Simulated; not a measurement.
# Stack of 1T-NbSTe under 2H-ZrBr2, upper layer turned by 180° in a perpendicular field, part 2 of 2

Aim: how the stack of 1T-NbSTe under 2H-ZrBr2, upper layer turned by 180° screens a field along its normal, and what the field does to its bands. A positive field points along +c.

Plane-wave DFT, r2SCAN-D4, built-in PAW.

So far. Step 8 (Atoms held, field 0.3 V/Å): The dipole is 0.250 e·Å, 0.220 e·Å from its value without field.

### Step 9. Response, atoms held (continued)

Local field over the applied field, running mean. From the potentials at -0.05 and 0.05 V/Å; running mean over 2.5 Å. Local field over applied field against z:

```csv
z (Å),local field over applied field
4.5,0.998
5.0,0.993
5.5,0.979
6.0,0.943
6.5,0.863
7.0,0.728
7.5,0.560
8.0,0.385
8.5,0.220
9.0,0.0974
9.5,0.0454
10.0,0.0258
10.5,0.0174
11.0,0.0205
11.5,0.0249
12.0,0.0176
12.5,0.0163
13.0,0.0214
13.5,0.0246
14.0,0.0258
14.5,0.0229
15.0,0.0143
15.5,0.00247
16.0,-0.00311
16.5,0.0189
17.0,0.0524
17.5,0.0729
18.0,0.0952
18.5,0.133
19.0,0.192
19.5,0.299
20.0,0.458
20.5,0.632
21.0,0.791
21.5,0.907
22.0,0.966
22.5,0.988
23.0,0.996
23.5,0.999
```

Electrons, planar mean, per unit field. Table of induced electron density by z:

z (Å), induced electron density (e/Å³ per V/Å) and a bar from the least value:
```
        5    0.00003 ################
        6    0.00027 #################
        7    0.00176 ########################
        8    0.00300 ##############################
        9    0.00080 ####################
       10   -0.00048 ##############
       11    0.00103 #####################
       12    0.00011 #################
       13   -0.00019 ###############
       14    0.00002 ################
       15    0.00015 #################
       16    0.00017 #################
       17   -0.00072 #############
       18    0.00062 ###################
       19   -0.00073 #############
       20   -0.00344 
       21   -0.00125 ##########
       22   -0.00015 ###############
       23   -0.00002 ################
```

By hand: between -0.05 and 0.05 V/Å the dipole changes by 0.07312 e·Å, a slope of 0.7312 e·Å²/V. A perfect conductor of thickness t has p = ε₀AEt, so t = 180.95 × 0.7312 / 10.864 = 12.18 Å (e/ε₀ = 180.95 V·Å, A in Å²).

The induced dipole is that of a conductor 12.18 Å thick.

### Step 10. The same run with other settings: scf.n_extra_bands = 2

This step: plane-wave DFT, r2SCAN-D4, built-in PAW.

A run with a changed input: it repeats the earlier run at 0.05 V/Å with scf.n_extra_bands to 2.

input.yaml

```yaml
crystal:
  lattice:
    - [3.541914018, 0.0, 0.0]
    - [-1.770957009, 3.0673875176, 0.0]
    - [0.0, 0.0, 28.1523854705]
  atoms:
    - { symbol: Te, position: [0.6666666667, 0.3333333333, 0.3196887173], spin: -0.02 }
    - { symbol: Nb, position: [0.0, 0.0, 0.3882722129], spin: 0.25 }
    - { symbol: S, position: [0.3333333333, 0.6666666667, 0.4379051339], spin: 0.02 }
    - { symbol: Br, position: [0.0, 0.0, 0.5506597102] }
    - { symbol: Zr, position: [0.3333333333, 0.6666666667, 0.6152302921] }
    - { symbol: Br, position: [0.0, 0.0, 0.6803112827] }
magnetization:
  spin_polarized: true
kpoints:
  mp_grid: { grid: [12, 12, 1] }
  band_path:
    path: [[0, 0, 0], [0.5, 0, 0], [0.33333333, 0.33333333, 0], [0, 0, 0]]
    npoints: 16
hamiltonian:
  xc: r2scan
  dispersion: d4
scf:
  occupations: { method: fermi_dirac, width: 0.05 }
  convergence: { dr2_threshold: 1.0e-10 }
  n_extra_bands: 2
efield:
  axis: 3
  dipole_correction: true
  ramp_position: 0.97
  ramp_width: 0.06
  amplitude: 0.05
output:
  write_potential: true
  write_density: true
  volumetric_format: npy
```

Command:

```bash
$ dft run input.yaml --threads 4 --pin off --max-ram 12288MiB --backend cpu --events-out ev --progress --plain --runs-dir out
```

Elapsed: 85 s, on 4 threads of Arm Neoverse V1, shared host; peak memory 1.6 GiB; 5.6 min of CPU time.

This step gave:

```yaml
energy_at_zero_smearing: -22252.5088 eV
total_moment: 0.4067 μB
site_moments: -0.02074, 0.2527, 0.01530, -4.29e-5, -5.03e-5, 1.86e-5 μB
dipole_along_the_normal: 0.06676 e·Å
```

Deep bands are left out, so band numbers here count from the lowest band kept and differ from the log's. The electronic bands at the labelled points (eV, zero at the Fermi level; # counts the bands kept):

```
  point  up #11  up #12  up #13  up #14  down #11  down #12  down #13  down #14
      Γ   -0.39   -0.28   -0.28    0.40     -0.36      0.16      0.16      0.55
halfway   -2.15   -1.17   -0.69   -0.50     -2.11     -1.02     -0.68     -0.14
      M   -2.71   -1.17   -1.05   -0.85     -2.68     -1.16     -0.95     -0.59
halfway   -2.89   -2.70   -0.44   -0.02     -2.83     -2.66     -0.44      0.29
      K   -3.45   -3.11    0.13    0.87     -3.42     -3.06      0.13      1.19
halfway   -2.37   -1.90   -0.60   -0.12     -2.30     -1.82     -0.60      0.26
      Γ   -0.39   -0.28   -0.28    0.40     -0.36      0.16      0.16      0.55
```

```
                     quantity  this run  earlier run  difference
dipole along the normal (e·Å)   0.06676      0.06675      7.8e-6
            total moment (μB)    0.4067       0.4067     -4.3e-6
```

Nothing in the table moves by 0.01 in its unit (for the dipole 0.5 % and 5e-5 e·Å).

### Step 11. Varying the input: crystal.symmetry = {"detect": false}

Another changed input: it repeats the earlier run at 0.05 V/Å with crystal.symmetry to detect: false.

input.yaml, as its differences from that of step 10:

```diff
@@ -12,2 +12,3 @@
     - { symbol: Br, position: [0.0, 0.0, 0.6803112827] }
+  symmetry: { detect: false }
 magnetization:
@@ -25,3 +26,2 @@
   convergence: { dr2_threshold: 1.0e-10 }
-  n_extra_bands: 2
 efield:
```

Elapsed: 4.6 min, on 4 threads; peak memory 2.9 GiB; 18 min of CPU time.

Numbers from this step:

```yaml
total_moment: 0.4068 μB
site_moments: -0.02074, 0.2527, 0.01530, -4.29e-5, -5.02e-5, 1.86e-5 μB
dipole_along_the_normal: 0.06675 e·Å
```

Deep bands are left out, so band numbers here count from the lowest band kept and differ from the log's. The electronic bands at the labelled points (eV, zero at the Fermi level; # counts the bands kept):

(Unchanged from step 10.)

```csv
quantity,this run,earlier run,difference
dipole along the normal (e·Å),0.06675,0.06675,3.1e-6
total moment (μB),0.4068,0.4067,1.8e-5
```

Nothing in the table moves by 0.01 in its unit (for the dipole 0.5 % and 5e-5 e·Å).

### Step 12. Outcome

```json
{"gap without field": "none", "work function, upper face": "3.98 eV", "step between the vacuum levels": "-0.503 eV", "equivalent conductor thickness, atoms held": "12.2 Å"}
```

What this shows: The induced dipole equals that of a perfect conductor 12.18 Å thick, while the outer atoms lie 10.15 Å apart. The two faces differ: the vacuum level above lies 0.50 eV lower than the one below. There is no gap over 0.03 eV, with or without the field. For an open d or f shell that can be the fault of a semilocal functional without a Hubbard term. The magnetic order is the one reached from the typed start; other orders were not compared. Spin-orbit coupling is left out, which matters for the bands of elements this heavy.

[Logs are printed without paths, hosts, clocks, repeated set-up lines and the standing remarks that a program may print on its own settings, such as how far it seeks lower states.]

[Hosts, paths, dates, database ids (printed as entryN), source tags and the programs' standing remarks are cut or masked in the printed files.]

[Maps of the electrostatic potential energy from the program leave out the sawtooth potential of an applied field or a dipole correction, so their vacuum need not be flat; planar profiles and work functions include it.]
